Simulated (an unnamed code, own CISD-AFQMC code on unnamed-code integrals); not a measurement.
H3AlN, SMILES `[NH2][AlH-]` (excited triplet) (charge -1, multiplicity 3). This triplet is an excited state, 1.12 eV above the relaxed singlet at the level frozen-core CCSD(T)/aug-cc-pVTZ // PBE0-D3(BJ)/def2-TZVPD (unnamed code).

Cartesian coordinates (Å):
SMILES: [AlH-][NH2]
```xyz
5

N     -0.6949     0.1902     0.1036
Al     0.9577    -0.5137    -0.4042
H     -1.1998     0.7253    -0.5901
H     -1.3522    -0.4450     0.5360
H      2.2892     0.0432     0.3547
```
Charge -1, spin multiplicity 3.

Frozen-core correlation energies in aug-cc-pVDZ at a geometry from PBE0-D3(BJ)/def2-TZVPD, on an HF energy of -298.09718 Ha (<S^2> = 2.00). Wave-function levels are from the unnamed code, the walk from an own CISD-AFQMC code on the unnamed code integrals (time step 0.005/Ha, trial state from CCSD amplitudes, largest double 0.03).

```
level    correlation energy (mHa)
-------  ------------------------
MP2                        -251.0
CCSD                       -274.8
CCSD(T)                    -283.9
```

Problem. What correlation energy does phaseless AFQMC give, and where does it lie among these levels?

Solution. -284.8 ± 0.3 mHa (one standard error). AFQMC minus each level: MP2 -33.9 mHa, CCSD -10.1 mHa, CCSD(T) -1.0 mHa.
